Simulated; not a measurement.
## Rb2HfI3Cl3 (vacancy-ordered double perovskite-derived) (R3m): converging the G0W0 gap

How do accuracy and time trade against each other in G0W0 on Rb2HfI3Cl3 (vacancy-ordered double perovskite-derived) (R3m)?

Program: an electronic-structure code. Level of theory: G0W0 on PBEsol, plane waves, PAW; PAW set soft_1. Results are calculated unless marked as measured.

### Step 1. The starting structure

The structure is trigonal, space group R3m (No. 160). The conventional cell has a = 7.651 Å, b = 7.651 Å, c = 17.862 Å, α = 90.00°, β = 90.00°, γ = 120.00°. Nearest to Rb lie 6 Cl at 3.68 to 3.75 Å and 6 I at 3.83 Å. Rb has 6 I at 3.69 to 3.73 Å and 6 Cl at 3.83 Å nearest. Nearest to Hf lie 3 Cl at 2.41 Å and 3 I at 2.83 Å. Nearest to Cl lie 1 Hf at 2.41 Å and 4 Rb at 3.68 to 3.83 Å. Nearest to I lie 1 Hf at 2.83 Å and 4 Rb at 3.69 to 3.83 Å. It derives from Rb2HfCl6. Farther neighbours and most contacts between anions are not listed.

Coordinates:

```cif
data_structure
_symmetry_space_group_name_H-M 'P 1'
_symmetry_Int_Tables_number 1
_cell_length_a 7.4137
_cell_length_b 7.4137
_cell_length_c 7.4137
_cell_angle_alpha 62.131
_cell_angle_beta 62.131
_cell_angle_gamma 62.131
_cell_volume 301.85
loop_
_atom_site_label
_atom_site_type_symbol
_atom_site_fract_x
_atom_site_fract_y
_atom_site_fract_z
_atom_site_occupancy
Rb1 Rb 0.25839 0.25839 0.25839 1
Rb2 Rb 0.74851 0.74851 0.74851 1
Hf3 Hf 0.00941 0.00941 0.00941 1
Cl4 Cl 0.23512 0.77594 0.23512 1
Cl5 Cl 0.23512 0.23512 0.77594 1
I6 I 0.74323 0.74323 0.25103 1
I7 I 0.74323 0.25103 0.74323 1
Cl8 Cl 0.77594 0.23512 0.23512 1
I9 I 0.25103 0.74323 0.74323 1
```

The structure was relaxed with PBEsol-D3(BJ). The runs that relaxed it are not among those shown. Spin-orbit coupling is left out unless a step names it.

### Step 2. 384 empty bands, screening to 68 eV

Now the one-shot GW correction: screening in the RPA, then the self-energy of the levels asked for. This step takes PAW set soft_1 files.

The input, input.yaml:

```yaml
crystal:
  lattice:
    - [3.8255677327, 2.2086925603, 5.9539453586]
    - [-3.8255677327, 2.2086925603, 5.9539453586]
    - [0.0, -4.4173851206, 5.9539453586]
  atoms:
    - { symbol: Rb, position: [0.2583926389, 0.2583926389, 0.2583926389] }
    - { symbol: Rb, position: [0.748512839, 0.748512839, 0.748512839] }
    - { symbol: Hf, position: [1.0094126719, 0.0094126719, 0.0094126719] }
    - { symbol: Cl, position: [0.2351233684, 0.7759403472, 0.2351233684] }
    - { symbol: Cl, position: [0.2351233684, 0.2351233684, 0.7759403472] }
    - { symbol: I, position: [0.743234569, 0.743234569, 0.2510256282] }
    - { symbol: I, position: [0.743234569, 0.2510256282, 0.743234569] }
    - { symbol: Cl, position: [0.7759403472, 0.2351233684, 0.2351233684] }
    - { symbol: I, position: [0.2510256282, 0.743234569, 0.743234569] }
kpoints:
  mp_grid: { grid: [2, 2, 2] }
hamiltonian:
  xc: pbesol
  pseudopotentials: { kind: paw, paw: { folder: soft_1 }, xc_functional: pbe }
scf:
  occupations: { method: fixed }
gw:
  n_empty_bands: 384
  ecut_chi: 68
  qp_bands: [v3, c3]
  qp_kpoints: band_edges
  screening: { model: contour_deformation }
```

Launch:

```
> dft run input.yaml --threads 3 --pin off --max-ram 92160MiB --backend cuda --events-out ev --progress --plain --runs-dir out --devices 1 --max-vram 13GiB
```

Numbers of over 12 decimals in the logs are rounded to 6 here.

Log:

```text
GPUs: using 1 of 1 available (devices: 1).
Engine: dft, x86_64-unknown-linux-gnu
Pseudopotentials: kind: paw
Pseudopotential: Rb, paw, valence charge 9, recommended cutoff 420 eV (normal), soft_1/Rb.paw
Pseudopotential: Hf, paw, valence charge 26, recommended cutoff 420 eV (normal), soft_1/Hf.paw
Pseudopotential: Cl, paw, valence charge 7, recommended cutoff 420 eV (normal), soft_1/Cl.paw
Pseudopotential: I, paw, valence charge 17, recommended cutoff 420 eV (normal), soft_1/I.paw
Functional definition: PBEsol
  exchange = pbesol_x
  correlation = pbesol_c
concurrent solve slots: 2 of 3 are kept, ahead of what memory takes: no pass of the eigensolver takes more rounds on 2
device memory: the entry about to start is reckoned to put 3.1 GiB on a device that reports 36.6 GiB free (of which the cap on the GPU budget leaves the run 13.0 GiB)
GPU FFT provider: cuFFT
GPU libraries: cuBLAS 13.8.2, cuFFT 12.4.0, cuSOLVER 12.3.4
Crystal: 9 atoms, lattice volume = 301.847 Å³
Basis set: ecut = 420 eV, 5893 PW (Γ)
Bands: 70, of which v1, the nominal top of the filled ones, is band 58 counted from 1 (57 counted from 0)
Symmetry: 6 space group operations
Space group: R3m (ITA 160), of the structure as read, at distance tolerance 6.7e-5 Å
k-points: 4 of 8
Non-local potential: Rb, projectors of the file, l = 0: 3, l = 1: 2, l = 2: 2
Non-local potential: Hf, projectors of the file, l = 0: 3, l = 1: 2, l = 2: 2, l = 3: 3
Non-local potential: Cl, projectors of the file, l = 0: 2, l = 1: 2, l = 2: 1
Non-local potential: I, projectors of the file, l = 0: 2, l = 1: 2, l = 2: 2, l = 3: 1
PAW form: soft (Blöchl's): semilocal exchange-correlation on the pseudo side does not see the compensation charge
PAW frozen core: Rb, regenerated for the run's functional, and the local potential with it (the file was generated under x = pbe(κ = 0.804, μ = 0.219515), c = pbe(β = 0.066725))
PAW frozen core: Hf, regenerated for the run's functional, and the local potential with it (the file was generated under x = pbe(κ = 0.804, μ = 0.219515), c = pbe(β = 0.066725))
PAW frozen core: Cl, regenerated for the run's functional, and the local potential with it (the file was generated under x = pbe(κ = 0.804, μ = 0.219515), c = pbe(β = 0.066725))
PAW frozen core: I, regenerated for the run's functional, and the local potential with it (the file was generated under x = pbe(κ = 0.804, μ = 0.219515), c = pbe(β = 0.066725))
PAW one-centre angular grid: Rb, 110 points (default); XC on 64 Gauss nodes
PAW one-centre angular grid: Hf, 590 points (default); XC on 64 Gauss nodes
PAW one-centre angular grid: Cl, 110 points (default); XC on 64 Gauss nodes
PAW one-centre angular grid: I, 590 points (default); XC on 64 Gauss nodes
Initial density: superposition of atomic densities (chi_scale 0.1, normalization cell, long waves kept (reshape's long-wave potential 0.01 eV rms))
Initial wavefunctions: pseudopotential atomic-orbital guess
GPU buffer pool allocated for 125000 grid points (all kernels)
GPU transforms: local potential and band sums: pruned to the plane-wave sphere, on 50×50×50
Functional: x = pbesol(κ = 0.804, μ = 0.123457), c = pbesol(β = 0.046)
SCF iter   1: F=—  HF=-47542.903949 eV  |F-HF|=—  |Δ(HF+E_count)|=         —  Δρ=1.21e-1  dr2=1.53e2  ethr=3.10e-3  ⟨swp⟩=4.0  Hψ=922  notcnv=0  defer=36
preconditioner: auto → Resta (q_TF=auto, 2.326 Å⁻¹)  ε∞=3.7  [insulator: Δε(μ)=0.025 eV  Ē_g=10.118 eV  n_scr=58 (ndim 8)  ℏωp=16.6 eV  f_vac=0.035  ε∞_Penn≈3.7]
SCF iter   2: F=—  HF=-47534.244785 eV  |F-HF|=—  |Δ(HF+E_count)|=    8.66e0  Δρ=4.28e-2  dr2=2.05e1  ethr=3.10e-3  ⟨swp⟩=5.5  Hψ=823  notcnv=0  defer=38
SCF iter   3: F=—  HF=-47527.856313 eV  |F-HF|=—  |Δ(HF+E_count)|=    6.39e0  Δρ=2.41e-2  dr2=5.18e0  ethr=3.10e-3  ⟨swp⟩=4.2  Hψ=754  notcnv=0  defer=37
SCF iter   4: F=—  HF=-47526.909099 eV  |F-HF|=—  |Δ(HF+E_count)|=   9.47e-1  Δρ=1.54e-2  dr2=2.11e0  ethr=3.10e-3  ⟨swp⟩=2.5  Hψ=358  notcnv=0  defer=35
SCF iter   5: F=—  HF=-47526.508847 eV  |F-HF|=—  |Δ(HF+E_count)|=   4.00e-1  Δρ=1.04e-2  dr2=1.25e0  ethr=1.82e-3  ⟨swp⟩=3.5  Hψ=604  notcnv=0  defer=35
SCF iter   6: F=—  HF=-47526.288751 eV  |F-HF|=—  |Δ(HF+E_count)|=   2.20e-1  Δρ=4.14e-3  dr2=1.96e-1  ethr=1.08e-3  ⟨swp⟩=3.0  Hψ=355  notcnv=0  defer=35
SCF iter   7: F=—  HF=-47526.254192 eV  |F-HF|=—  |Δ(HF+E_count)|=   3.46e-2  Δρ=1.21e-3  dr2=1.28e-2  ethr=1.69e-4  ⟨swp⟩=3.2  Hψ=351  notcnv=0  defer=38
SCF iter   8: F=—  HF=-47526.252412 eV  |F-HF|=—  |Δ(HF+E_count)|=   1.78e-3  Δρ=4.22e-4  dr2=1.78e-3  ethr=1.11e-5  ⟨swp⟩=3.0  Hψ=370  notcnv=0  defer=40
SCF iter   9: F=—  HF=-47526.252079 eV  |F-HF|=—  |Δ(HF+E_count)|=   3.33e-4  Δρ=8.86e-5  dr2=6.34e-5  ethr=1.53e-6  ⟨swp⟩=2.2  Hψ=388  notcnv=0  defer=39
SCF iter  10: F=—  HF=-47526.252077 eV  |F-HF|=—  |Δ(HF+E_count)|=   2.46e-6  Δρ=2.96e-5  dr2=1.04e-5  ethr=5.46e-8  ⟨swp⟩=2.0  Hψ=448  notcnv=0  defer=38
SCF iter  11: F=—  HF=-47526.252075 eV  |F-HF|=—  |Δ(HF+E_count)|=   1.98e-6  Δρ=5.87e-6  dr2=1.10e-7  ethr=8.94e-9  ⟨swp⟩=2.0  Hψ=410  notcnv=0  defer=38
SCF iter  12: F=-47526.252075 eV  HF=-47526.252075 eV  |F-HF|=4.32e-8  |Δ(HF+E_count)|=   2.05e-8  Δρ=2.54e-6  dr2=3.03e-8  ethr=8.62e-11  ⟨swp⟩=17.0  Hψ=1531  notcnv=0
SCF 1 converged in 12 iterations: F = -47526.252075 eV  dr2 = 3.03e-8
  greatest PAW one-centre occupation: 0.999 electrons in one spin orbital (limit 2), on the I atom at site 8 (counted from 0), in its partial waves of l = 2
concurrent solve slots: 2 of 3 are kept, ahead of what memory takes: no pass of the eigensolver takes more rounds on 2
device memory: the entry about to start is reckoned to put 3.8 GiB (of the 3.9 GiB reckoned in all, the device holds 0.1 GiB already) on a device that reports 36.5 GiB free (of which the cap on the GPU budget leaves the run 13.0 GiB)
NSCF: frozen V_eff on 4 k-points
the band table was solved once the SCF had ended and its energy, with any forces and stress, was formed, with the checks that follow a solve (1225 applications of the Hamiltonian). They found nothing against the state; the energy, forces and stress were not computed again (output.eigenvalues in the input reference)
concurrent solve slots: 2 of 3 are kept, ahead of what memory takes: no pass of the eigensolver takes more rounds on 2
device memory: the entry about to start is reckoned to put 3.5 GiB on a device that reports 36.5 GiB free (of which the cap on the GPU budget leaves the run 13.0 GiB)
NSCF: frozen V_eff on 4 k-points
G₀W₀ screening: q 1/4
[... further progress lines ...]
device memory: the entry about to start is reckoned to put 1.4 GiB on a device that reports 36.4 GiB free (of which the cap on the GPU budget leaves the run 13.0 GiB)
NSCF: frozen V_eff on 1 k-points
device memory: the entry about to start is reckoned to put 1.4 GiB on a device that reports 36.4 GiB free (of which the cap on the GPU budget leaves the run 13.0 GiB)
NSCF: frozen V_eff on 1 k-points
device memory: the entry about to start is reckoned to put 1.4 GiB on a device that reports 36.4 GiB free (of which the cap on the GPU budget leaves the run 13.0 GiB)
NSCF: frozen V_eff on 1 k-points
SCF converged after 12 iterations
Free energy (F): -47526.252075 eV
Harris-Foulkes:  -47526.252075 eV  (|F-HF|=4.32e-8)
Internal energy: -47526.252075 eV  (E = F + TS)
E sigma→0 (E₀):  -47526.252075 eV
Fermi energy:    5.231556 eV
--- Per-component energies (eV) ---
  E_band       = -1660.424208
  E_kinetic    = 1706.246713
  E_local      = -19295.109872  (includes V_loc(G=0)·N_el)
  E_nonlocal   = 897.325018
  E_hartree    = 8685.798131
  E_xc         = -1151.358738
  E_vxc        = -1193.207717  (∫ρ·V_xc dr)
  E_paw        = -28763.326174  (= ΣΔE_a)
  E_vpaw       = -1147.261386  (= ΣTr[D̂ρ^β])
  E_aug_tail   = -0.007084  (compensation charges beyond the density's cutoff)
  E_ewald      = -9608.790171
  E_core_change = 2.970103  (= ΣΔE_core)
  E_smearing   = -0.000000  (= −TS)
  E_closure    = -0.000000  (closes the sum)
  Σ components = -47526.252075   (vs F -47526.252075, Δ=0.00e0)
--- Band table (eV) ---
  k-point 0: bands = [... 54 lower, 4.2967, 5.1073, 5.2316, 5.2316, 7.3924, 7.3924, 7.3990, 8.8555, ... 8 higher]
  k-point 1: bands = [... 54 lower, 4.2061, 4.3027, 4.3048, 5.0298, 7.6035, 7.7144, 7.7235, 10.0280, ... 8 higher]
  k-point 2: bands = [... 54 lower, 3.7961, 3.8174, 4.0570, 5.1041, 7.4140, 8.0681, 8.0930, 9.2300, ... 8 higher]
  k-point 3: bands = [... 54 lower, 3.6318, 4.9355, 5.0323, 5.0323, 7.5519, 7.7639, 7.7639, 9.9720, ... 8 higher]
--- G₀W₀: contour deformation, 6 samples at zero and on the imaginary axis and 1 off it, 8 q-points, 384 empty bands' worth ---
  eigenvalues of the whole cell's RPA ε∞ on this k-mesh (on a slab, of 1 + 4πα/V) = 3.9573, 4.7092, 4.7092; static W/v taken at q = 0 is 0.225044
  bands read: the sum over 442 bands ends inside a degenerate multiplet in 1 slot, whose members it reads at an even weight; the widest, k=3: bands 442 to 443 (counted from 1) at 1/2 each
  gw.qp_kpoints: band_edges: 4 of 4 stored k-points solved, in 1 pass; an edge of the gap read off the rows below is read off those points alone
    ik  band        ε_KS         Σx   Σc(E_QP)       V_xc       Z   E_QP_lin       E_QP  E_QP is
     0    56      5.1073   -18.0148     2.0951   -15.1552  0.7734     4.3284     4.3429  root
     0    57      5.2316   -18.1866     1.9934   -15.4761  0.7767     4.5025     4.5145  root
     0    58      5.2316   -18.1866     1.9934   -15.4761  0.7767     4.5025     4.5145  root
     0    59      7.3924    -9.9373    -4.2779   -15.2582  0.7710     8.4641     8.4355  root
     0    60      7.3924    -9.9373    -4.2779   -15.2582  0.7710     8.4641     8.4355  root
     0    61      7.3990    -9.9571    -4.2608   -15.2494  0.7707     8.4585     8.4306  root
     1    56      4.3027   -18.7870     2.3448   -15.6378  0.7677     3.4806     3.4983  root
     1    57      4.3048   -18.2445     2.3533   -15.0695  0.7639     3.4630     3.4831  root
     1    58      5.0298   -17.8835     1.9776   -15.1749  0.7755     4.2859     4.2989  root
     1    59      7.6035   -10.2221    -4.3803   -15.6679  0.7677     8.7004     8.6690  root
     1    60      7.7144   -10.4495    -4.4115   -15.9438  0.7649     8.8308     8.7973  root
     1    61      7.7235   -10.4340    -4.3831   -15.8847  0.7650     8.8234     8.7910  root
     2    56      3.8174   -16.7578     2.3261   -13.5595  0.7576     2.9155     2.9452  root
     2    57      4.0570   -18.6062     2.4007   -15.3819  0.7647     3.2130     3.2334  root
     2    58      5.1041   -17.9343     2.0220   -15.1735  0.7750     4.3521     4.3654  root
     2    59      7.4140    -9.9653    -4.3671   -15.3863  0.7694     8.4977     8.4679  root
     2    60      8.0681   -11.2678    -4.5075   -16.8939  0.7565     9.2255     9.1867  root
     2    61      8.0930   -11.3308    -4.5149   -16.9710  0.7562     9.2578     9.2183  root
     3    56      4.9355   -17.5652     2.0701   -14.7075  0.7725     4.1318     4.1479  root
     3    57      5.0323   -17.9174     1.9447   -15.2585  0.7763     4.3060     4.3182  root
     3    58      5.0323   -17.9174     1.9447   -15.2585  0.7763     4.3060     4.3182  root
     3    59      7.5519   -10.1644    -4.3713   -15.5898  0.7681     8.6364     8.6060  root
     3    60      7.7639   -10.5035    -4.4041   -15.9854  0.7644     8.8750     8.8417  root
     3    61      7.7639   -10.5035    -4.4041   -15.9854  0.7644     8.8750     8.8417  root
```

Run time: 8 s. Hardware: 1 × NVIDIA H100 80GB HBM3 (shared by 6 runs) with 3 threads of AMD EPYC 7R13 (Zen 3), shared host; peak memory 1.5 GiB; 9.7 s of CPU time.

Numbers from this step:

```yaml
bands_summed: 442
rpa_eps_infinity_on_this_mesh_eigenvalues: 3.957, 4.709, 4.709
plane_waves_in_the_screening_matrix: 381
q_points_in_the_mesh: 8
g0w0_gap_on_the_mesh: 3.916 eV
k_of_the_valence_top: 0, 0, 0
k_of_the_conduction_bottom: 0, 0, 0
starting_gap_on_the_mesh: 2.161 eV
z_at_the_valence_top: 0.7767
z_at_the_conduction_bottom: 0.7707
least_direct_g0w0_gap_on_the_computed_points: 3.916 eV
```

The gap on the mesh goes from 2.16 eV to 3.92 eV, a correction of +1.76 eV. Between the two edge states, bare exchange in place of the xc potential would open the gap by 8.00 eV, and correlation takes back 6.25 eV.

(Continued in part 2 of 2.)

[Paths, hosts, dates, memory and timing lines, banners, echoed tables and standing remarks are left out of the program output.]

[Logs are printed without paths, hosts, clocks, repeated set-up lines and the standing remarks that a program may print on its own settings, such as how far it seeks lower states.]

[Runs of the session that timed out or met a known fault of the program may be left out.]

[Cells called generated may have been cut or substituted from an entry of the Crystallography Open Database or the Materials Project.]

[Hosts, paths, dates, database ids (printed as entryN), source tags and the programs' standing remarks are cut or masked in the printed files.]
